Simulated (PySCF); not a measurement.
CH2ClFOSi, SMILES O=C[Si@H](F)Cl.

The structure is a stationary point at PBE-D3(BJ)/def2-SVP. The structure was generated by enumeration; whether it is a known compound was not checked. The values are those of a single conformer.

Calculation: PBE-D3(BJ)/def2-SVP (PySCF 2.14.0).

Frequencies are harmonic and unscaled.

Computed vibrational spectrum:
```tsv
mode	ν (cm⁻¹)	IR (km/mol)	moving atoms (share of kinetic energy)
1	32	7.6	O 51 %, Cl 15 %, H 12 %, C 9 %
2	143	0.5	C 32 %, H 28 %, Cl 21 %, F 10 %, Si 8 %
3	170	27.9	Si 34 %, F 21 %, O 17 %, H 14 %, C 11 %
4	220	5.7	F 53 %, Cl 21 %, O 13 %
5	334	2.4	O 36 %, F 19 %, Si 16 %, C 15 %, Cl 11 %
6	544	75.2	Si 49 %, Cl 40 %
7	698	10.6	C 48 %, Si 35 %, H 14 %
8	738	111.4	H 85 %
9	773	23.5	H 86 %, F 9 %
10	841	48.2	H 45 %, C 27 %, F 16 %, Si 10 %
11	899	172.1	Si 40 %, F 34 %, H 18 %
12	1333	13.3	H 82 %, C 11 %
13	1736	91.3	C 57 %, O 42 %
14	2226	90.9	H 96 %
15	2738	125.4	H 92 %
```
